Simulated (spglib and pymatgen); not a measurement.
```
CELL_PARAMETERS angstrom
      5.47647     0.00000     0.00000
      0.00000     4.01400     0.00000
      0.00000     0.00000     8.22014
ATOMIC_POSITIONS crystal
  Ta 0.83606 0.25000 0.89727
  Ta 0.16394 0.75000 0.10273
  Ta 0.66394 0.75000 0.39727
  Ta 0.33606 0.25000 0.60273
  Rh 0.85266 0.25000 0.57375
  Rh 0.14734 0.75000 0.42625
  Rh 0.64734 0.75000 0.07375
  Rh 0.35266 0.25000 0.92625
  Rh 0.91246 0.25000 0.23180
  Rh 0.08754 0.75000 0.76820
  Rh 0.58754 0.75000 0.73180
  Rh 0.41246 0.25000 0.26820
```

Give the reciprocal lattice vectors (with 2π) and the volume of the Brillouin zone.

rows in 1/Å:
```
1.1473  0.0000  0.0000
0.0000  1.5653  0.0000
0.0000  0.0000  0.7644
```

Zone volume 1.373 Å⁻³.

How many irreducible k-points remain of a Γ-centred 4×6×3 mesh, with time reversal?

24 of 72.

Structure: Materials Project mp-1103212, relaxed with DFT. Worked out with spglib and pymatgen to 0.01 Å.
